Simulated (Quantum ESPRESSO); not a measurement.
# K3InBr6: field gradients at the nuclei

```
InK3Br6
1.0
    0.00000     5.82088     5.82088
    5.82088     0.00000     5.82088
    5.82088     5.82088     0.00000
K In Br
3 1 6
Cartesian
  8.73131   8.73131   8.73131
  2.91044   2.91044   2.91044
  5.82087   5.82087   5.82087
  0.00000   0.00000   0.00000
  2.70007   5.82088   5.82088
  8.94168   5.82088   5.82088
  5.82087   2.70007   5.82088
  5.82087   8.94168   5.82088
  5.82087   5.82088   2.70007
  5.82087   5.82087   8.94168
```
The geometry is a computed Materials Project entry, not a measured one. It is K3InBr6 in Fm-3m; whether this form has been observed was not checked. Stability against distortions was not tested.

Principal values are ordered |Vxx| ≤ |Vyy| ≤ |Vzz|, η = (Vxx − Vyy)/Vzz, and C_Q = eQVzz/h is given by its size. Cores are frozen. Against all-electron runs on small test molecules, this scheme's |Vzz| missed by −5 % on Br.

Quadrupole moments taken as inputs (sizes, barn, from the tables of PySCF and pymatgen): ³⁹K 0.0585, ¹¹⁵In 0.77, ⁷⁹Br 0.313.

**Question.** What do the calculations give at each independent site (field gradients by the PAW reconstruction of the field gradient on a scalar-relativistic PBE ground state (a modified build of Quantum ESPRESSO, JTH datasets), 20 Ha, k-mesh 4×4×4 through Γ)?

**Answer.** 
```json
[
 {"site": "K1 (atoms 1, 2)", "site symmetry": "-43m", "Vzz (a.u.)": "0", "η_Q": "–", "∣C_Q∣ (MHz)": "0 (³⁹K)"},
 {"site": "K2 (atom 3)", "site symmetry": "m-3m", "Vzz (a.u.)": "0", "η_Q": "–", "∣C_Q∣ (MHz)": "0 (³⁹K)"},
 {"site": "In (atom 4)", "site symmetry": "m-3m", "Vzz (a.u.)": "0", "η_Q": "–", "∣C_Q∣ (MHz)": "0 (¹¹⁵In)"},
 {"site": "Br (atoms 5, 6, 7, 8, 9, 10)", "site symmetry": "4mm", "Vzz (a.u.)": "2.514", "η_Q": "0.00", "∣C_Q∣ (MHz)": "185 (⁷⁹Br)"}
]
```
